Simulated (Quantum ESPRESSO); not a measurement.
**BaO (P6₃/mmc) under strain**

```yaml
crystal:
  lattice:
    - [3.81863, 0.00000, 0.00000]
    - [-1.90932, 3.30703, 0.00000]
    - [0.00000, 0.00000, 6.65420]
  atoms:
    - { symbol: Ba, position: [0.33333, 0.66667, 0.25000] }
    - { symbol: Ba, position: [0.66667, 0.33333, 0.75000] }
    - { symbol: O, position: [0.00000, 0.00000, 0.50000] }
    - { symbol: O, position: [0.00000, 0.00000, 0.00000] }
```
The cell was made here from a computed Materials Project entry: atoms relaxed in the unchanged cell (PBE without dispersion, pw.x of a modified build of Quantum ESPRESSO, symmetry kept). The parent is BaO in P6₃/mmc; whether this form has been observed was not checked. Stability against distortions was not tested.

The last row's change in full: strained by +2 % along the unique axis and by -1 % across it, atoms relaxed (PBE, pw.x of Quantum ESPRESSO); the other rows go along the same path.

Method: field gradients by the PAW reconstruction of the field gradient on a scalar-relativistic PBE ground state (Quantum ESPRESSO, JTH datasets), 22.5 Ha, k-mesh 7×7×4 through Γ. Values are those of the named site's first atom. Cores are frozen. Against all-electron runs on small test molecules, this scheme's |Vzz| missed by −2 to +6 % on O. Ba had no test against all-electron runs. Spin–orbit coupling is left out, a limit on Ba. The structure is static (0 K, no zero-point motion).

```json
[
 {"axial strain (%)": "-2", "Vzz Ba (a.u.)": "-0.926", "Vzz O (a.u.)": "-0.053"},
 {"axial strain (%)": "-1", "Vzz Ba (a.u.)": "-1.065", "Vzz O (a.u.)": "-0.027"},
 {"axial strain (%)": "0", "Vzz Ba (a.u.)": "-1.206", "Vzz O (a.u.)": "-0.002"},
 {"axial strain (%)": "+1", "Vzz Ba (a.u.)": "-1.347", "Vzz O (a.u.)": "0.023"},
 {"axial strain (%)": "+2", "Vzz Ba (a.u.)": "-1.489", "Vzz O (a.u.)": "0.048"}
]
```

As single numbers, gradients under 0.02 a.u. lie near what cutoff and mesh leave (some 0.003 a.u. in our sweeps); these rows share cutoff and mesh counts, so their differences are steadier.
